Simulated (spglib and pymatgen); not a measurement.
```cif
data_Cl8Cs4Yb2
_chemical_formula_sum 'Cs4 Yb2 Cl8'
_space_group_name_H-M_alt 'I4/mmm'
_space_group_IT_number 139
_space_group_name_Hall '-I 4 2'
_cell_length_a 5.40432
_cell_length_b 5.40432
_cell_length_c 17.41451
_cell_angle_alpha 90.000
_cell_angle_beta 90.000
_cell_angle_gamma 90.000
loop_
_atom_site_label
_atom_site_type_symbol
_atom_site_symmetry_multiplicity
_atom_site_Wyckoff_symbol
_atom_site_fract_x
_atom_site_fract_y
_atom_site_fract_z
_atom_site_occupancy
Cs1 Cs 4 e 0.00000 0.00000 0.35590 1
Yb1 Yb 2 a 0.00000 0.00000 0.00000 1
Cl1 Cl 4 e 0.00000 0.00000 0.15649 1
Cl2 Cl 4 c 0.00000 0.50000 0.00000 1
```

**Question.** Compute the powder pattern for Cu Kα radiation (λ = 1.54184 Å).

**Answer.** Simulated powder pattern, Cu Kα, λ = 1.54184 Å (kinematic, ideal powder, no thermal factors, no anomalous dispersion; the 30 strongest lines at most, above 1 %, up to 2θ = 90°):

```json
[
 {"2θ (°)": "10.16", "d (Å)": "8.707", "I/Imax (%)": "32", "hkl": "(002)"},
 {"2θ (°)": "22.48", "d (Å)": "3.955", "I/Imax (%)": "100", "hkl": "(103)"},
 {"2θ (°)": "23.28", "d (Å)": "3.821", "I/Imax (%)": "77", "hkl": "(110)"},
 {"2θ (°)": "30.54", "d (Å)": "2.928", "I/Imax (%)": "23", "hkl": "(105)"},
 {"2θ (°)": "30.81", "d (Å)": "2.902", "I/Imax (%)": "24", "hkl": "(006)"},
 {"2θ (°)": "31.14", "d (Å)": "2.872", "I/Imax (%)": "13", "hkl": "(114)"},
 {"2θ (°)": "33.15", "d (Å)": "2.702", "I/Imax (%)": "56", "hkl": "(200)"},
 {"2θ (°)": "34.76", "d (Å)": "2.581", "I/Imax (%)": "7.3", "hkl": "(202)"},
 {"2θ (°)": "38.97", "d (Å)": "2.311", "I/Imax (%)": "25", "hkl": "(116)"},
 {"2θ (°)": "40.43", "d (Å)": "2.231", "I/Imax (%)": "46", "hkl": "(213)"},
 {"2θ (°)": "41.48", "d (Å)": "2.177", "I/Imax (%)": "7.0", "hkl": "(008)"},
 {"2θ (°)": "45.69", "d (Å)": "1.986", "I/Imax (%)": "16", "hkl": "(215)"},
 {"2θ (°)": "45.88", "d (Å)": "1.978", "I/Imax (%)": "31", "hkl": "(206)"},
 {"2θ (°)": "47.59", "d (Å)": "1.911", "I/Imax (%)": "20", "hkl": "(220)"},
 {"2θ (°)": "48.11", "d (Å)": "1.891", "I/Imax (%)": "7.8", "hkl": "(118)"},
 {"2θ (°)": "53.24", "d (Å)": "1.720", "I/Imax (%)": "11", "hkl": "(303)"},
 {"2θ (°)": "53.63", "d (Å)": "1.709", "I/Imax (%)": "16", "hkl": "(310)"},
 {"2θ (°)": "54.10", "d (Å)": "1.695", "I/Imax (%)": "13", "hkl": "(208)"},
 {"2θ (°)": "57.77", "d (Å)": "1.596", "I/Imax (%)": "15", "hkl": "(226)"},
 {"2θ (°)": "60.98", "d (Å)": "1.519", "I/Imax (%)": "8.7", "hkl": "(1 0 11)"},
 {"2θ (°)": "63.13", "d (Å)": "1.473", "I/Imax (%)": "12", "hkl": "(316)"},
 {"2θ (°)": "64.17", "d (Å)": "1.451", "I/Imax (%)": "13", "hkl": "(323)+(0 0 12)"},
 {"2θ (°)": "64.94", "d (Å)": "1.436", "I/Imax (%)": "7.2", "hkl": "(228)"},
 {"2θ (°)": "69.58", "d (Å)": "1.351", "I/Imax (%)": "6.1", "hkl": "(400)"},
 {"2θ (°)": "71.20", "d (Å)": "1.324", "I/Imax (%)": "11", "hkl": "(2 1 11)"},
 {"2θ (°)": "74.17", "d (Å)": "1.279", "I/Imax (%)": "10", "hkl": "(413)+(2 0 12)"},
 {"2θ (°)": "78.01", "d (Å)": "1.225", "I/Imax (%)": "6.3", "hkl": "(406)"},
 {"2θ (°)": "79.28", "d (Å)": "1.208", "I/Imax (%)": "8.6", "hkl": "(420)"},
 {"2θ (°)": "86.04", "d (Å)": "1.130", "I/Imax (%)": "6.2", "hkl": "(2 0 14)"},
 {"2θ (°)": "87.42", "d (Å)": "1.116", "I/Imax (%)": "9.8", "hkl": "(426)"}
]
```

Coordinates from mp-1078265 of the Materials Project (computed, not measured). By spglib and pymatgen, symprec 0.01 Å.
